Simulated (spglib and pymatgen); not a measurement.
# Hf$_{6}$Be$_{15}$Ni$_{8}$: a form to analyse

```yaml
crystal:
  lattice:
    - [0.00000, 5.45918, 5.45918]
    - [5.45918, 0.00000, 5.45918]
    - [5.45918, 5.45918, 0.00000]
  atoms:
    - { symbol: Hf, position: [0.71102, 0.28898, 0.28898] }
    - { symbol: Hf, position: [0.28898, 0.71102, 0.71102] }
    - { symbol: Hf, position: [0.28898, 0.71102, 0.28898] }
    - { symbol: Hf, position: [0.71102, 0.28898, 0.71102] }
    - { symbol: Hf, position: [0.28898, 0.28898, 0.71102] }
    - { symbol: Hf, position: [0.71102, 0.71102, 0.28898] }
    - { symbol: Be, position: [0.32326, 0.32326, 0.32326] }
    - { symbol: Be, position: [0.67674, 0.67674, 0.67674] }
    - { symbol: Be, position: [0.96978, 0.67674, 0.67674] }
    - { symbol: Be, position: [0.03022, 0.32326, 0.32326] }
    - { symbol: Be, position: [0.32326, 0.32326, 0.03022] }
    - { symbol: Be, position: [0.67674, 0.67674, 0.96978] }
    - { symbol: Be, position: [0.67674, 0.96978, 0.67674] }
    - { symbol: Be, position: [0.32326, 0.03022, 0.32326] }
    - { symbol: Be, position: [0.50000, 0.00000, 0.00000] }
    - { symbol: Be, position: [0.50000, 0.00000, 0.50000] }
    - { symbol: Be, position: [0.00000, 0.50000, 0.50000] }
    - { symbol: Be, position: [0.00000, 0.50000, 0.00000] }
    - { symbol: Be, position: [0.50000, 0.50000, 0.00000] }
    - { symbol: Be, position: [0.00000, 0.00000, 0.50000] }
    - { symbol: Be, position: [0.00000, 0.00000, 0.00000] }
    - { symbol: Ni, position: [0.12367, 0.12367, 0.12367] }
    - { symbol: Ni, position: [0.87633, 0.87633, 0.87633] }
    - { symbol: Ni, position: [0.37101, 0.87633, 0.87633] }
    - { symbol: Ni, position: [0.62899, 0.12367, 0.12367] }
    - { symbol: Ni, position: [0.12367, 0.12367, 0.62899] }
    - { symbol: Ni, position: [0.87633, 0.87633, 0.37101] }
    - { symbol: Ni, position: [0.87633, 0.37101, 0.87633] }
    - { symbol: Ni, position: [0.12367, 0.62899, 0.12367] }
```

Write the same structure as an XYZ file.


```xyz
29
Lattice="0.0000 5.4592 5.4592 5.4592 0.0000 5.4592 5.4592 5.4592 0.0000" Properties=species:S:1:pos:R:3 pbc="T T T"
Hf     3.1552     5.4592     5.4592
Hf     7.7632     5.4592     5.4592
Hf     5.4592     3.1552     5.4592
Hf     5.4592     7.7632     5.4592
Hf     5.4592     5.4592     3.1552
Hf     5.4592     5.4592     7.7632
Be     3.5295     3.5295     3.5295
Be     7.3889     7.3889     7.3889
Be     7.3889     8.9886     8.9886
Be     3.5295     1.9297     1.9297
Be     1.9297     1.9297     3.5295
Be     8.9886     8.9886     7.3889
Be     8.9886     7.3889     8.9886
Be     1.9297     3.5295     1.9297
Be     0.0000     2.7296     2.7296
Be     2.7296     5.4592     2.7296
Be     5.4592     2.7296     2.7296
Be     2.7296     0.0000     2.7296
Be     2.7296     2.7296     5.4592
Be     2.7296     2.7296     0.0000
Be     0.0000     0.0000     0.0000
Ni     1.3503     1.3503     1.3503
Ni     9.5681     9.5681     9.5681
Ni     9.5681     6.8095     6.8095
Ni     1.3503     4.1089     4.1089
Ni     4.1089     4.1089     1.3503
Ni     6.8095     6.8095     9.5681
Ni     6.8095     9.5681     6.8095
Ni     4.1089     1.3503     4.1089
```

The structure is the DFT-relaxed one (GGA, GGA+U or r2SCAN) of Materials Project entry mp-1212450. (spglib and pymatgen; tolerance 0.01 Å.)
